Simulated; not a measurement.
Output of an unnamed-code run (abridged):

```
WARN the atoms were moved onto the symmetric positions of the space group found under crystal.symmetry.tolerance 1.0e-5 (fractional …
WARN basis.ecutwfc = 420 eV, the default
WARN dft: RAYON_NUM_THREADS=1 ignored (pool sized by the plan → 1); use --threads N
Pseudopotentials: kind: paw
Pseudopotential: La, paw, valence charge 11
Crystal: 4 atoms, lattice volume = 311.042 Å³
Basis set: ecut = 420 eV, 6083 PW (Γ), exchange–correlation on 54×54×360 points (8 copies of the dense FFT grid, shifted against one another)
Bands: 27, of which v1, the nominal top of the filled ones, is band 22 counted from 1 (21 counted from 0)
Symmetry: 6 space group operations
Space group: P3m1 (ITA 156), of the structure as read, at distance tolerance 6.8e-5 Å
k-points: 21 of 169 (time reversal used)
Initial density: superposition of atomic densities (neutral atoms: chi_scale 0, normalization atom)
Initial wavefunctions: pseudopotential atomic-orbital guess
Eigensolver: davidson
Functional: x = pbe(κ = 0.804, μ = 0.2195149727645171), c = pbe(β = 0.06672455060314922)
SCF iter   1: F=—  HF=-25002.755490 eV  |F-HF|=—  |Δ(HF+E_count)|=         —  Δρ=2.07e-2  dr2=3.09e1  ethr=3.10e-3  ⟨swp⟩=9.8  Hψ=3739  notcnv=0
all-band conjugate gradients solve this SCF's bands
preconditioner: auto → LDOS
SCF iter   2: F=—  HF=-25002.810384 eV  |F-HF|=—  |Δ(HF+E_count)|=   5.49e-2  Δρ=2.73e-2  dr2=8.05e1  ethr=3.10e-3  ⟨swp⟩=12.4  Hψ=3758  notcnv=0  defer=29  recentre
SCF iter   3: F=—  HF=-25000.856152 eV  |F-HF|=—  |Δ(HF+E_count)|=    1.95e0  Δρ=1.05e-2  dr2=1.16e1  ethr=3.10e-3  ⟨swp⟩=9.5  Hψ=2972  notcnv=0  defer=15
SCF iter   4: F=—  HF=-25000.083374 eV  |F-HF|=—  |Δ(HF+E_count)|=   7.73e-1  Δρ=2.33e-3  dr2=9.21e-2  ethr=3.10e-3  ⟨swp⟩=7.5  Hψ=1385  notcnv=0  defer=16
SCF iter   5: F=—  HF=-25000.087417 eV  |F-HF|=—  |Δ(HF+E_count)|=   4.04e-3  Δρ=1.19e-3  dr2=4.22e-2  ethr=2.09e-4  ⟨swp⟩=6.6  Hψ=1357  notcnv=0  defer=15
SCF iter   6: F=—  HF=-25000.087226 eV  |F-HF|=—  |Δ(HF+E_count)|=   1.91e-4  Δρ=5.95e-4  dr2=5.80e-3  ethr=9.58e-5  ⟨swp⟩=3.5  Hψ=926  notcnv=0  defer=9
SCF iter   7: F=—  HF=-25000.087289 eV  |F-HF|=—  |Δ(HF+E_count)|=   6.33e-5  Δρ=2.08e-4  dr2=4.60e-3  ethr=1.32e-5  ⟨swp⟩=2.9  Hψ=952  notcnv=0  defer=8
SCF iter   8: F=—  HF=-25000.087197 eV  |F-HF|=—  |Δ(HF+E_count)|=   9.18e-5  Δρ=1.29e-4  dr2=1.32e-3  ethr=1.05e-5  ⟨swp⟩=1.3  Hψ=568  notcnv=0  defer=6
SCF iter   9: F=—  HF=-25000.087129 eV  |F-HF|=—  |Δ(HF+E_count)|=   6.86e-5  Δρ=4.01e-5  dr2=3.58e-5  ethr=3.00e-6  ⟨swp⟩=1.7  Hψ=669  notcnv=0  defer=6
SCF iter  10: F=—  HF=-25000.087171 eV  |F-HF|=—  |Δ(HF+E_count)|=   4.27e-5  Δρ=2.10e-5  dr2=8.06e-6  ethr=8.13e-8  ⟨swp⟩=3.1  Hψ=1008  notcnv=0  defer=6
SCF iter  11: F=—  HF=-25000.087172 eV  |F-HF|=—  |Δ(HF+E_count)|=   2.39e-7  Δρ=9.01e-6  dr2=5.62e-6  ethr=1.83e-8  ⟨swp⟩=2.7  Hψ=875  notcnv=0  defer=6
SCF iter  12: F=-25000.087172 eV  HF=-25000.087172 eV  |F-HF|=6.91e-11  |Δ(HF+E_count)|=   2.08e-7  Δρ=3.27e-6  dr2=6.15e-8  ethr=2.27e-10  ⟨swp⟩=21.0  Hψ=5356  notcnv=0
SCF 1 converged in 12 iterations: F = -25000.087172 eV  dr2 = 6.15e-8
SCF converged after 12 iterations
Free energy (F): -25000.087172 eV
Harris-Foulkes:  -25000.087172 eV  (|F-HF|=6.91e-11)
Internal energy: -25000.077098 eV  (E = F + TS)
E sigma→0 (E₀):  -25000.082135 eV
Entropy (-TS):   -0.010073 eV (-2.518 meV/atom)
Fermi energy:    3.772593 eV
--- Per-component energies (eV) ---
  E_band       = -505.823630
  E_kinetic    = 741.150192
  E_local      = -17728.714261  (includes V_loc(G=0)·N_el)
  E_nonlocal   = 348.258958
  E_hartree    = 8499.508207
  E_xc         = -568.101289
  E_vxc        = -575.688640  (∫ρ·V_xc dr)
  E_paw        = -21664.460919  (= ΣΔE_a)
  E_vpaw       = -289.838682  (= ΣTr[D̂ρ^β])
  E_aug_tail   = -0.000002  (compensation charges beyond the density's cutoff)
  E_ewald      = 5372.282017
  E_smearing   = -0.010073  (= −TS)
  E_closure    = 0.000000  (closes the sum)
  Σ components = -25000.087172   (vs F -25000.087172, Δ=0.00e0)
--- Forces (eV/Å), atoms counted from 1 ---
  atom   1  La    -0.00000000    -0.00000000    -0.22766062
  atom   2  La    -0.00000000    -0.00000000    -0.38062837
  atom   3  La     0.00000000    -0.00000000     0.32371707
  atom   4  La     0.00000000     0.00000000     0.28452656
  max |Σ_I F_I| component: 4.54e-5 eV/Å
--- Stress (GPa, compression-positive) ---
       -0.667708       0.000000      -0.000000
        0.000000      -0.667708      -0.000000
       -0.000000      -0.000000      -0.767097
  P = ⅓ Tr σ = -0.7008 GPa (-7.008 kbar)
  The stress holds the Pulay correction. Without it, at fixed plane waves, as pw.x and ABINIT print it: P = -0.7032 GPa
--- Band table (eV; the first three rows and the last of 21) ---
  k-point 0: bands = ["-29.4007", "-29.3893", "-29.0261", "-28.9090", "-13.4674", "-13.2938", "-12.7945", "-12.5539", "-12.5539", "-12.5380", "-12.5380", "-12.2433", "-12.2166", "-12.2166", "-12.1074", "-12.1074", "0.7905", "1.3570", "1.8739", [...]
  k-point 1: bands = ["-29.3941", "-29.3827", "-29.0188", "-28.9040", "-13.4486", "-13.2850", "-12.8068", "-12.6147", "-12.5902", "-12.5677", "-12.5519", "-12.2986", "-12.2319", "-12.2172", "-12.1601", "-12.1171", "0.9420", "1.5033", "2.0224", [...]
  k-point 2: bands = ["-29.3758", "-29.3643", "-28.9984", "-28.8903", "-13.3960", "-13.2629", "-12.8728", "-12.7810", "-12.6999", "-12.6058", "-12.5902", "-12.4450", "-12.2958", "-12.2733", "-12.2234", "-12.1449", "1.3525", "1.8869", "2.3981", [...]
  k-point 20: bands = ["-29.2703", "-29.2582", "-28.8721", "-28.8195", "-13.3353", "-13.3165", "-13.2224", "-13.1753", "-13.1650", "-13.1352", "-12.8960", "-12.8694", "-12.7818", "-12.6238", "-12.4308", "-12.3748", "2.8000", "3.0098", "3.3038", [...]
```

The structure:

```xyz
4
Lattice="3.7880 0.0000 0.0000 -1.8940 3.2805 0.0000 0.0000 0.0000 25.0310" Properties=species:S:1:pos:R:3 pbc="T T T"
La     0.0000     0.0000    17.0310
La     0.0000     0.0000    11.0103
La     0.0000     2.1870     8.0000
La     1.8940     1.0935    14.0206
```

Task: Reconstruct the input of this run.

Result: Other spellings and defaults could give the same log, and not every line can be read from it. The input that was run (DFT, PBE, plane waves, PAW files):

Input for the unnamed code:
```yaml
# La
crystal:
  lattice:
    - [3.78795800, 0.00000000, 0.00000000]
    - [-1.89397900, 3.28046800, 0.00000000]
    - [0.00000000, 0.00000000, 25.03100000]
  atoms:
    - { symbol: La, position: [0.00000000, 0.00000000, 0.68039600] }
    - { symbol: La, position: [0.00000000, 0.00000000, 0.43986700] }
    - { symbol: La, position: [0.33333300, 0.66666700, 0.31960400] }
    - { symbol: La, position: [0.66666700, 0.33333300, 0.56012900] }
kpoints:
  mp_grid: { grid: [13, 13, 1] }
hamiltonian:
  xc: pbe
  pseudopotentials: { paw: { folder: ./paw }, kind: paw }
scf:
  occupations: { method: gaussian, width: 0.05 }
output:
  forces: true
  eigenvalues: true
  stress: true
```

The starting cell comes from a database of computed structures (which also holds hypothetical and non-ambient phases and stackings), without a prior relaxation at this level. The slab is cut from that crystal, and its faces are unrelaxed. Its lattice was rescaled in the plane by a random factor within 2.5 % of one. The two faces of this cut differ, and no dipole correction was used.

The unnamed code is a program for electronic structure.
